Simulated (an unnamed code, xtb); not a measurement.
One start, two levels: [Al(Me)2(OH)]+ (intended: bonds 2 Al–C, 1 Al–O, 6 C–H, 1 H–O), all coordinates scaled by 1.25.

```xyz
11

Al     0.1553     0.4482    -0.0960
C      1.8253    -1.2202     0.7249
H      2.7101    -1.5607    -0.2583
H      1.2575    -2.3782     1.1696
H      2.5743    -0.7120     1.7495
C     -2.2725    -0.0293    -0.4403
H     -2.6466     0.2005    -1.7337
H     -3.0480     0.7902     0.3305
H     -2.6194    -1.3133    -0.1397
O      0.8248     2.3466    -0.5289
H      1.2393     3.4285    -0.7775
```
Charge +1, spin multiplicity 2.

With GFN2-xTB as run in xtb the first stationary point (very flat minimum (lowest mode 10i cm⁻¹; its symmetry is not resolved)) lies 786.4 kJ/mol below the start; the intended bonds are there; point group C2.

Q: What does B3LYP (VWN5)/def2-TZVP, unrestricted (unnamed code) give from the same start?

A: The same connectivity: the first stationary point (very flat minimum (lowest mode 9i cm⁻¹; its symmetry is not resolved)) lies 855.2 kJ/mol below the start; the intended bonds are there; point group C1.
Distances (Å): Al1–C2 2.043, Al1–C6 2.047, Al1–O10 1.623, C2–H3 1.090, C2–H4 1.086, C2–H5 1.093, C6–H7 1.092, C6–H8 1.091, C6–H9 1.085, O10–H11 0.954; angles (°): C2–Al1–C6 107.4, C2–Al1–O10 125.9, C6–Al1–O10 126.7, Al1–C2–H3 103.9, Al1–C2–H4 109.8, Al1–C2–H5 99.1, H3–C2–H4 113.7, H3–C2–H5 114.2, H4–C2–H5 114.6, Al1–C6–H7 99.3, Al1–C6–H8 102.9, Al1–C6–H9 110.2, H7–C6–H8 114.2, H7–C6–H9 114.6 (the first ones only). GFN2-xTB: This xTB method has no spin polarisation; the multiplicity only sets the occupations.
B3LYP (VWN5): <S²> = 0.76. Bonds are judged by distance (1.2 times the sum of covalent radii, 1.32 for bridging hydrogen, 1.5 where pieces are held stiffly; atoms across a flat four-ring of two O, N, S or halogen bridges, and doubly bridged s-block atoms, are not joined).
